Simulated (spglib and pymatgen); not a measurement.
**ScNiSn in Pnma**

Space group Pnma (No. 62); a = 6.662 Å, b = 4.311 Å, c = 7.393 Å, α = 90.00°, β = 90.00°, γ = 90.00°

```
atom  site  symmetry       x       y       z
----  ----  --------  ------  ------  ------
Sc      4c       .m.  0.0120  0.2500  0.2952
Ni      4c       .m.  0.2102  0.7500  0.0807
Sn      4c       .m.  0.1943  0.2500  0.9107
```

In the conventional cell, repeated periodically, the Sn atom at (0.1943, 0.2500, 0.9107) of the first cell is replaced by Y; no atom relaxes.

**Question.** What space group results, and how do the sites split?

**Answer.** Monoclinic, point group m (order 2, from 8), Pearson symbol mP12. Sites in one of the equivalent settings:

Space group Pm (No. 6); a = 6.662 Å, b = 4.311 Å, c = 7.393 Å, α = 90.00°, β = 90.00°, γ = 90.00°

```json
[
 {"atom": "Sc", "site": "1b", "symmetry": "m", "x": "0.9880", "y": "0.5000", "z": "0.7048"},
 {"atom": "Sc", "site": "1a", "symmetry": "m", "x": "0.0120", "y": "0.0000", "z": "0.2952"},
 {"atom": "Sc", "site": "1a", "symmetry": "m", "x": "0.5120", "y": "0.0000", "z": "0.2048"},
 {"atom": "Sc", "site": "1b", "symmetry": "m", "x": "0.4880", "y": "0.5000", "z": "0.7952"},
 {"atom": "Ni", "site": "1b", "symmetry": "m", "x": "0.7102", "y": "0.5000", "z": "0.4193"},
 {"atom": "Ni", "site": "1a", "symmetry": "m", "x": "0.2898", "y": "0.0000", "z": "0.5807"},
 {"atom": "Ni", "site": "1a", "symmetry": "m", "x": "0.7898", "y": "0.0000", "z": "0.9193"},
 {"atom": "Ni", "site": "1b", "symmetry": "m", "x": "0.2102", "y": "0.5000", "z": "0.0807"},
 {"atom": "Sn", "site": "1b", "symmetry": "m", "x": "0.8057", "y": "0.5000", "z": "0.0893"},
 {"atom": "Y", "site": "1a", "symmetry": "m", "x": "0.1943", "y": "0.0000", "z": "0.9107"},
 {"atom": "Sn", "site": "1a", "symmetry": "m", "x": "0.6943", "y": "0.0000", "z": "0.5893"},
 {"atom": "Sn", "site": "1b", "symmetry": "m", "x": "0.3057", "y": "0.5000", "z": "0.4107"}
]
```

Structure: Materials Project mp-5186, relaxed with DFT. (spglib and pymatgen; tolerance 0.01 Å.)
